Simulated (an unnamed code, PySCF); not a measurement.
C₂H₃BO₃. Atoms are numbered in the order given.

```xyz
9

O      1.3049     1.6101     0.0000
C      0.4217     0.8035     0.0000
C     -1.1146     0.9269     0.0000
O     -1.2705    -0.5094     0.0000
B      0.0716    -0.7886     0.0000
O      0.6287    -2.0050     0.0000
H     -1.5482     1.3885     0.9027
H     -1.5482     1.3885    -0.9027
H      1.5905    -1.9828     0.0000
```
Charge 0, spin multiplicity 1.

Geometry optimised at PBE0-D3(BJ)/def2-SVP. This is a generated structure with no PubChem entry under its InChIKey; it may be hypothetical. Other conformers were not sampled.

Vertical ionisation energy (IE) and electron affinity (EA) in eV. Rows of orbital energies are one-electron estimates. Where ΔSCF, EOM or ADC give a negative EA the extra electron is unbound and the value depends on the basis.

| level | IE | EA |
|---|---|---|
| −ε(HOMO), −ε(LUMO), CAM-B3LYP/def2-TZVP (PySCF) | 8.67 | 0.75 |
| −ε(HOMO), −ε(LUMO), PBE/def2-TZVP (PySCF) | 5.69 | 3.01 |
| ΔSCF, CAM-B3LYP/def2-TZVPD (unnamed code), final states of multiplicity 2 and 2 | 9.76 | -0.07 |
| ΔSCF, PBE/def2-TZVPD (unnamed code), final states of multiplicity 2 and 2 | 9.33 | 0.00 |

Q: What vertical singlet–triplet gap does ΔSCF give with CAM-B3LYP/def2-TZVPD (unnamed code) and with PBE/def2-TZVPD (unnamed code)? (The exact figures need the calculation; the answer reports its results.)

A: 2.55 and 2.35 eV (triplet above singlet where positive).
